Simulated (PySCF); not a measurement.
Gas-phase reaction: 3 Al₂H₆ + 4 C₃H₆ (cyclic) = 6 AlH(CH₃)₂

Computed with PySCF and rigid-rotor harmonic-oscillator thermochemistry at 1 bar. † marks an energy on the PBE0/def2-TZVP geometry and frequencies; other levels use their own. MP2 and CCSD(T) freeze the core. All species are closed-shell singlets. Methyl groups turn as free rotors in AlH(CH₃)₂. Al₂H₆, AlH(CH₃)₂: computed as isolated molecules; such fragments, hydroxides, amides, oligomers or adducts are transient or little studied in the gas. MP2 isn't extrapolated to the basis-set limit; its ΔH°(298 K) is -446.4 kJ in def2-SVP and -541.6 kJ in def2-TZVPP. CCSD(T) isn't extrapolated to the basis-set limit; its ΔH°(298 K) is -412.6 kJ in def2-SVP and -523.8 kJ in def2-TZVPP. The harmonic model lacks anharmonicity and excited electronic states, which grow with temperature; levels with a mode under 35 cm⁻¹ are left out.

```json
[
 {"level": "BLYP/def2-TZVP†", "ΔE electronic, kJ": "-582", "ΔH°(298 K), kJ": "-560", "ΔS°(298 K), J/K": "93", "ΔG°(2500 K), kJ": "-755"},
 {"level": "CCSD(T)/def2-TZVPP†", "ΔE electronic, kJ": "-546", "ΔH°(298 K), kJ": "-524", "ΔS°(298 K), J/K": "93", "ΔG°(2500 K), kJ": "-720"},
 {"level": "M06-2X/def2-TZVP†", "ΔE electronic, kJ": "-563", "ΔH°(298 K), kJ": "-540", "ΔS°(298 K), J/K": "93", "ΔG°(2500 K), kJ": "-736"},
 {"level": "MP2/def2-TZVPP†", "ΔE electronic, kJ": "-564", "ΔH°(298 K), kJ": "-542", "ΔS°(298 K), J/K": "93", "ΔG°(2500 K), kJ": "-737"},
 {"level": "PBE0/def2-QZVP†", "ΔE electronic, kJ": "-538", "ΔH°(298 K), kJ": "-515", "ΔS°(298 K), J/K": "93", "ΔG°(2500 K), kJ": "-711"},
 {"level": "PBE0/def2-TZVP", "ΔE electronic, kJ": "-525", "ΔH°(298 K), kJ": "-502", "ΔS°(298 K), J/K": "93", "ΔG°(2500 K), kJ": "-698"},
 {"level": "ωB97X-V/def2-TZVP†", "ΔE electronic, kJ": "-513", "ΔH°(298 K), kJ": "-490", "ΔS°(298 K), J/K": "93", "ΔG°(2500 K), kJ": "-686"}
]
```
ΔH° is lowest at BLYP/def2-TZVP† and highest at ωB97X-V/def2-TZVP†. No reference value is set beside these.
